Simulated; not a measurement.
# A hypothetical structure for BeCdO2, part 2 of 2

Starting from a made-up structure for BeCdO2, the aim is the relaxed cell, its shortest contacts and, where a second run follows, its electronic structure.

DFT, PBE, plane-wave PAW, files of the set soft_1, scalar-relativistic, no spin, cell and ions relaxed at zero pressure; PAW set soft_1 (the session's first sound run).

So far: The starting structure; Relaxation of the guess. The relaxed cell has a = 3.087, c = 5.482 Å (conventional setting).

## Step 3: Electronic structure of the relaxed cell

A second self-consistent run takes a narrower smearing and the mesh shown in its input; the bands follow along the standard path of the relaxed lattice.

This step: DFT, PBE, plane-wave PAW, files of the set soft_1, scalar-relativistic, no spin, bands and density of states at the relaxed cell; PAW set soft_1.

input.yaml

```yaml
crystal:
  lattice:
    - [3.0873052508, 0.0, 0.0]
    - [-1.5436526254, 2.6736847764, 0.0]
    - [0.0, 0.0, 5.4816608722]
  atoms:
    - { symbol: Cd, position: [0.0, 0.0, 0.4688694114] }
    - { symbol: O, position: [0.3333333333, 0.6666666667, 0.6918746483] }
    - { symbol: O, position: [0.0, 0.0, 0.0741660405] }
    - { symbol: Be, position: [0.3333333333, 0.6666666667, 0.9756898997] }
kpoints:
  mp_grid: { grid: [12, 12, 6] }
  band_path:
    path:
      - [[0.0, 0.0, 0.0], [0.5, 0.0, 0.0], [0.33333333, 0.33333333, 0.0], [0.0, 0.0, 0.0], [0.0, 0.0, 0.5], [0.5, 0.0, 0.5], [0.33333333, 0.33333333, 0.5], [0.0, 0.0, 0.5]]
      - [[0.5, 0.0, 0.5], [0.5, 0.0, 0.0]]
      - [[0.33333333, 0.33333333, 0.0], [0.33333333, 0.33333333, 0.5]]
    npoints: 8
scf:
  occupations: { method: fermi_dirac, width: 0.03 }
  n_extra_bands: 8
hamiltonian:
  xc: pbe
  pseudopotentials: { kind: paw, paw: { folder: soft_1 } }
output:
  forces: true
  stress: true
  write_bands: true
  dos: { projected: true }
  write_density: true
  write_potential: true
  elf: true
  volumetric_format: npy
```

Command:

```console
> dft run input.yaml --threads 4 --pin off --max-ram 8192MiB --backend cpu --events-out ev --progress --plain --runs-dir out
```

Numbers of over 12 decimals in the logs are rounded to 6 here.

The log of the run:

```text
[...]
Crystal: 4 atoms, lattice volume = 45.248 Å³
Basis set: ecut = 420 eV, 895 PW (Γ), exchange–correlation on 48×48×80 points (8 copies of the dense FFT grid, shifted against one another)
Bands: 25, of which v1, the nominal top of the filled ones, is band 17 counted from 1 (16 counted from 0)
Symmetry: 6 space group operations
[...]
k-points: 100 of 864 (time reversal used)
[...]
SCF iter   1: F=—  HF=-9485.330746 eV  |F-HF|=—  |Δ(HF+E_count)|=         —  Δρ=1.08e-1  dr2=6.62e0  ethr=3.10e-3  ⟨swp⟩=6.1  Hψ=11939  notcnv=0
[...]
SCF iter   8: F=-9483.380345 eV  HF=-9483.380345 eV  |F-HF|=7.59e-10  |Δ(HF+E_count)|=   5.93e-8  Δρ=4.21e-6  dr2=5.63e-9  ethr=2.36e-10  ⟨swp⟩=5.0  Hψ=12577  notcnv=0
SCF 1 converged in 8 iterations: F = -9483.380345 eV  dr2 = 5.63e-9
[...]
NSCF: frozen V_eff on 75 k-points
SCF converged after 8 iterations
Free energy (F): -9483.380345 eV
[...]
Internal energy: -9483.380345 eV  (E = F + TS)
E sigma→0 (E₀):  -9483.380345 eV
Fermi energy:    9.163691 eV
[...]
--- Forces (eV/Å), atoms counted from 1 ---
  atom   1  Cd     0.00000000     0.00000000    -0.00482955
  atom   2  O     -0.00000000     0.00000000     0.00248137
  atom   3  O      0.00000000     0.00000000    -0.00008187
  atom   4  Be     0.00000000    -0.00000000     0.00251096
  max |Σ_I F_I| component: 8.09e-5 eV/Å
--- Stress (GPa, compression-positive) ---
       -0.038628       0.000000      -0.000000
        0.000000      -0.038628       0.000000
       -0.000000       0.000000      -0.005244
  P = ⅓ Tr σ = -0.0275 GPa (-0.275 kbar)
--- Band table (eV; the first three rows and the last of 100) ---
  k-point 0: bands = [... 13 lower, 7.1156, 7.4149, 8.7147, 8.7147, 9.5362, 15.1048, 17.3973, 20.3694, ... 4 higher]
  k-point 1: bands = [... 13 lower, 7.1502, 7.1502, 8.6795, 8.6795, 10.0016, 14.8077, 17.6696, 20.3862, ... 4 higher]
  k-point 2: bands = [... 13 lower, 7.2237, 7.2237, 8.6036, 8.6036, 10.7774, 14.2341, 18.1698, 20.4199, ... 4 higher]
  k-point 99: bands = [... 13 lower, 5.2889, 6.6935, 6.8361, 7.5338, 14.9805, 15.2493, 15.6665, 18.7545, ... 4 higher]
```

The job ended after 5.2 s (4 threads of Arm Neoverse V2, shared host; peak memory 0.42 GiB; 19 s of CPU time).

In the SCF lines HF is the Harris–Foulkes energy and dr2 the Hartree energy of the density residual, in eV; the loop may stop once dr2 is under the threshold and the program's other checks hold. Hψ counts applications of the Hamiltonian.

This step gave:

* free energy: -9483.3803 eV
* Fermi energy: 9.164 eV
* gap by band count: 0.8215 eV
* pressure: -0.02750 GPa

From bands.tsv. The electronic bands at the labelled points (eV, zero at the valence top; v1 is the highest filled band, c1 the lowest empty one):

```
    point     v4     v3     v2     v1    c1    c2    c3     c4
        Γ  -1.60  -1.30   0.00   0.00  0.82  6.39  8.68  11.65
  halfway  -2.11  -2.11  -0.77  -0.13  2.61  7.60  9.64  10.37
        M  -2.89  -2.58  -1.95  -0.33  4.98  5.85  7.82  11.24
  halfway  -3.12  -2.75  -1.87  -0.77  5.32  6.25  8.63   9.76
        K  -3.37  -2.42  -1.86  -1.26  5.77  7.13  7.53   9.99
  halfway  -2.87  -2.00  -0.80  -0.35  3.00  8.10  9.50  10.38
        Γ  -1.60  -1.30   0.00   0.00  0.82  6.39  8.68  11.65
  halfway  -1.53  -1.53  -0.07  -0.07  1.68  5.81  9.21  11.69
        A  -1.45  -1.45  -0.15  -0.15  2.46  5.20  9.71  11.72
  halfway  -2.46  -1.88  -1.20  -0.38  2.92  7.27  9.32  11.31
        L  -2.36  -2.25  -1.47  -0.69  4.64  5.04  9.24  10.42
  halfway  -2.91  -2.11  -1.51  -1.10  5.17  5.60  9.34   9.97
        H  -3.43  -2.02  -1.88  -1.18  6.27  6.53  6.95  10.04
  halfway  -2.38  -2.10  -1.22  -0.69  3.13  7.89  9.19  10.80
        A  -1.45  -1.45  -0.15  -0.15  2.46  5.20  9.71  11.72
jump to L  -2.36  -2.25  -1.47  -0.69  4.64  5.04  9.24  10.42
  halfway  -2.70  -2.43  -1.63  -0.50  4.66  5.57  8.44  10.92
        M  -2.89  -2.58  -1.95  -0.33  4.98  5.85  7.82  11.24
jump to K  -3.37  -2.42  -1.86  -1.26  5.77  7.13  7.53   9.99
  halfway  -3.40  -2.11  -1.61  -1.51  6.02  6.83  7.24  10.02
        H  -3.43  -2.02  -1.88  -1.18  6.27  6.53  6.95  10.04
```

States per cell as run, both spins, in windows of 1 eV, from dos.tsv (zero at the valence-band top):

| from | to | total |
| --- | --- | --- |
| -8 | -7 | 4.76 |
| -7 | -6 | 5.24 |
| -6 | -5 | 0.16 |
| -5 | -4 | 1.82 |
| -4 | -3 | 1.97 |
| -3 | -2 | 3.34 |
| -2 | -1 | 2.45 |
| -1 | 0 | 2.25 |
| 0 | 1 | 0.00 |
| 1 | 2 | 0.09 |
| 2 | 3 | 0.48 |
| 3 | 4 | 0.58 |
| 4 | 5 | 0.62 |

A further 12.0 states lie below the table's range.

Electrostatic potential energy in the ac plane at fractional y = 0.667, with atoms of O and Be within 0.2 Å of it. With pseudopotentials it is smooth inside the atoms' cores, unlike the true potential.

Ten even steps from '_' (-29 eV) to '@' (14 eV):
```
%%##++::________--**%%@@@@@@@@@@
@@%%**--..____..==##%%@@@@@@@@@@
@@%%##++--::::==**%%%%@@@@@@@@@@
@@@@%%##********##%%@@@@@@@@@@@@
@@@@@@%%##++**##%%@@@@@@@@@@@@@@
@@@@@@**::....--##@@@@@@@@@@@@@@
@@@@##::______..--%%@@@@@@@@@@@@
@@@@++..________::##@@@@@@@@@@@@
@@@@++..________::**@@@@@@@@@@@@
@@@@**..________--##@@@@@@@@@@@@
%%@@%%++......::**%%@@%%%%%%%%%%
%%%%%%%%**++++##%%%%%%%%########
##%%%%@@@@@@@@@@@@%%%%##**++++**
**##%%@@@@@@@@@@@@%%##**++++++++
**##%%%%@@@@@@@@%%%%##**++==++++
**##%%%%@@@@@@@@%%%%##**++++++++
##%%%%@@@@@@@@@@%%%%%%##********
%%%%%%@@@@@@@@@@@@%%%%%%########
%%%%@@@@@@@@@@@@@@@@%%%%%%%%%%%%
@@@@@@@@@@@@@@@@@@@@@@@@@@@@@@@@
@@@@@@@@@@@@@@@@@@@@@@@@@@@@@@@@
@@@@@@@@@@@@@@@@@@@@@@@@@@@@@@@@
@@@@@@@@@@%%%%@@@@@@@@@@@@@@@@@@
@@@@@@%%%%%%%%%%%%@@@@@@@@@@@@@@
@@@@%%####****##%%%%@@@@@@@@@@@@
@@%%##**==----==**%%%%@@@@@@@@@@
@@%%**--..____::==##%%@@@@@@@@@@
%%%%++::________--**%%@@@@@@@@@@
```
Columns run along a (3.1 Å; values clipped at the 3rd and 97th percentile), rows up along c (5.5 Å). Atoms in or near the plane, at fractional coordinates: O at (0.33, 0.69), Be at (0.33, 0.98).

Valence density in the ac plane at fractional y = 0.667, with atoms of O and Be within 0.2 Å of it. It is the smooth field of the valence electrons, not physical close to the nuclei.

Values in e/Å³, 24 rows by 16 columns, each cell a mean:
```
0.2 0.2 0.2 0.2 0.1 0.1 0.1 0.1 0.2 0.2 0.2 0.2 0.2 0.2 0.2 0.2
0.1 0.2 0.2 0.2 0.2 0.2 0.2 0.2 0.2 0.2 0.1 0.1 0.1 0.1 0.1 0.1
0.1 0.2 0.2 0.3 0.5 0.5 0.5 0.4 0.3 0.2 0.1 0.1 0.1 0.1 0.1 0.1
0.1 0.2 0.4 0.6 0.9 1.1 1.0 0.8 0.5 0.3 0.2 0.1 0.1 0.1 0.1 0.1
0.2 0.3 0.6 1.2 1.9 2.4 2.3 1.7 1.0 0.5 0.2 0.1 0.1 0.1 0.1 0.1
0.2 0.5 1.0 2.2 3.9 5.1 4.8 3.3 1.7 0.8 0.4 0.2 0.1 0.1 0.1 0.1
0.3 0.6 1.5 3.4 6.1 7.9 7.5 5.2 2.6 1.1 0.5 0.2 0.1 0.1 0.1 0.1
0.3 0.6 1.4 3.3 5.8 7.5 7.1 5.0 2.6 1.1 0.5 0.3 0.2 0.1 0.1 0.2
0.3 0.5 1.1 2.2 3.7 4.7 4.5 3.2 1.7 0.8 0.4 0.3 0.2 0.2 0.2 0.2
0.3 0.4 0.7 1.1 1.7 2.1 2.0 1.5 0.9 0.6 0.4 0.3 0.3 0.3 0.3 0.3
0.4 0.4 0.4 0.5 0.7 0.8 0.8 0.6 0.5 0.4 0.3 0.4 0.5 0.6 0.6 0.5
0.5 0.3 0.3 0.3 0.3 0.3 0.3 0.3 0.3 0.3 0.4 0.5 0.8 1.0 1.0 0.7
0.5 0.3 0.2 0.2 0.2 0.2 0.2 0.2 0.2 0.2 0.4 0.6 0.9 1.1 1.1 0.9
0.4 0.3 0.2 0.1 0.1 0.1 0.1 0.1 0.1 0.2 0.3 0.5 0.7 0.9 0.9 0.7
0.3 0.2 0.1 0.1 0.1 0.1 0.1 0.1 0.1 0.1 0.2 0.3 0.5 0.5 0.5 0.4
0.2 0.1 0.1 0.1 0.1 0.1 0.1 0.1 0.1 0.1 0.2 0.2 0.3 0.3 0.3 0.3
0.1 0.1 0.1 0.1 0.1 0.0 0.0 0.1 0.1 0.1 0.1 0.1 0.2 0.2 0.2 0.2
0.1 0.1 0.1 0.1 0.1 0.0 0.0 0.1 0.1 0.1 0.1 0.1 0.1 0.1 0.1 0.1
0.1 0.1 0.1 0.1 0.1 0.1 0.1 0.1 0.1 0.1 0.1 0.1 0.2 0.2 0.2 0.2
0.2 0.2 0.1 0.1 0.1 0.1 0.1 0.1 0.1 0.1 0.2 0.2 0.2 0.3 0.3 0.2
0.3 0.2 0.2 0.1 0.1 0.1 0.1 0.1 0.1 0.2 0.2 0.3 0.4 0.4 0.4 0.3
0.3 0.3 0.2 0.2 0.1 0.1 0.1 0.1 0.2 0.2 0.3 0.3 0.4 0.5 0.5 0.4
0.3 0.3 0.2 0.2 0.1 0.1 0.1 0.1 0.2 0.2 0.3 0.3 0.4 0.5 0.5 0.4
0.3 0.2 0.2 0.2 0.1 0.1 0.1 0.1 0.2 0.2 0.2 0.3 0.3 0.4 0.4 0.3
```
Columns run along a (3.1 Å), rows up along c (5.5 Å). Atoms in or near the plane, at fractional coordinates: O at (0.33, 0.69), Be at (0.33, 0.98).

ELF in the ac plane at fractional y = 0.667, with atoms of O and Be within 0.2 Å of it. It is the smooth field of the valence electrons, not physical close to the nuclei.

Ten even steps from '0' (0.00) to '9' (0.85):
```
4310000001345555
2110000001122332
1123444321101111
1247899864100000
2479999986310000
3689999998520001
4799877999731001
5899745799741001
4899634799731001
3799866898521011
2489988997311111
1257888874111221
1124677642112222
2112344321123332
2111122111223333
2211111111223333
2111000011223333
2110000011122222
1110000001111111
1100000000111111
1100000001111111
2111000011223332
4321100112344554
5432111123456666
6542100124567777
7642000025677777
7641000025677777
6530000013567776
```
Columns run along a (3.1 Å), rows up along c (5.5 Å). Atoms in or near the plane, at fractional coordinates: O at (0.33, 0.69), Be at (0.33, 0.98).

## Step 4: Results

| Property | Result |
| --- | --- |
| space group, relaxed | P3m1 |
| conventional cell | a = 3.087, b = 3.087, c = 5.482 Å; α = 90.0°, β = 90.0°, γ = 120.0° |
| volume per atom | 11.31 Å³ (guess 12.77) |

BeCdO2 relaxes to P3m1 with a = 3.087, b = 3.087 and c = 5.482 Å. The guessed volume was 13 % too large. The space group P3m1 was held in the relaxation, so the end point is a stationary structure within it and may be a saddle against distortions or other arrangements. It has a direct Kohn–Sham gap of 0.82 eV, which semilocal functionals understate. On the 12×12×6 mesh with the narrower smearing (relaxed on 9×9×5) the largest force component is 0.005 eV/Å and the largest stress component is 0.039 GPa, within the relaxation's thresholds of 0.015 eV/Å and 0.05 GPa. The cutoff wasn't tested. No dispersion term is used, so weakly bound directions may come out too long. Nothing here tests whether the compound is stable against decomposition.

[Logs are printed without paths, hosts, clocks, repeated set-up lines and the standing remarks that a program may print on its own settings, such as how far it seeks lower states.]

[Hosts, paths, dates, database ids (printed as entryN), source tags and the programs' standing remarks are cut or masked in the printed files.]
